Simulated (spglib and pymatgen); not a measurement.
Film: Cs2RbAsF6, Fm-3m (No. 225), a = b = c = 9.5899 Å, α = β = γ = 90.00°.

Substrate: GaAs, F-43m (No. 216), a = b = c = 5.7502 Å, α = β = γ = 90.00°; face (001).

Q: How well do low-index faces of Cs2RbAsF6 match GaAs (001)? Give a small common cell within about 3 % in length and 1 % in angle.

A: Several could match; the one computed here: lattice matching after Zur and McGill, cells up to 250 Å², about 3 % in length and 1 % in angle, strain as put on the film; geometry alone, chemistry at the interface ignored.

```tsv
film face	film meshes	substrate meshes	area (Å²)	side 1 (Å)	side 2 (Å)	angle (°)	strain 1 (%)	strain 2 (%)
(001)	none	–	–	–	–	–	–	–
(110)	none	–	–	–	–	–	–	–
(111)	5	12	198.4	11.50	18.18	71.6	-2.1	+1.4
(211)	none	–	–	–	–	–	–	–
```

GaAs: The structure is the DFT-relaxed one (GGA, GGA+U or r2SCAN) of Materials Project entry mp-2534.

Structure: Materials Project mp-1111968, relaxed with DFT. (spglib and pymatgen; tolerance 0.01 Å.)
